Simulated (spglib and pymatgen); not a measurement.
Space group I4/mmm (No. 139); a = b = 4.1465 Å, c = 10.4114 Å, α = β = γ = 90.00°

| atom | site | symmetry | x | y | z |
|---|---|---|---|---|---|
| Ca | 2a | 4/mmm | 0.0000 | 0.0000 | 0.0000 |
| Ge | 4e | 4mm | 0.0000 | 0.0000 | 0.3734 |
| Rh | 4d | -4m2 | 0.0000 | 0.5000 | 0.2500 |

### Question
List all atoms of the conventional cell.

### Answer
10 atoms, in fractional coordinates:

```json
[
 {"atom": "Ca", "x": "0.0000", "y": "0.0000", "z": "0.0000"},
 {"atom": "Ca", "x": "0.5000", "y": "0.5000", "z": "0.5000"},
 {"atom": "Ge", "x": "0.0000", "y": "0.0000", "z": "0.3734"},
 {"atom": "Ge", "x": "0.0000", "y": "0.0000", "z": "0.6266"},
 {"atom": "Ge", "x": "0.5000", "y": "0.5000", "z": "0.1266"},
 {"atom": "Ge", "x": "0.5000", "y": "0.5000", "z": "0.8734"},
 {"atom": "Rh", "x": "0.0000", "y": "0.5000", "z": "0.2500"},
 {"atom": "Rh", "x": "0.0000", "y": "0.5000", "z": "0.7500"},
 {"atom": "Rh", "x": "0.5000", "y": "0.0000", "z": "0.2500"},
 {"atom": "Rh", "x": "0.5000", "y": "0.0000", "z": "0.7500"}
]
```

Structure: Materials Project mp-16261, relaxed with DFT. Worked out with spglib and pymatgen to 0.01 Å.
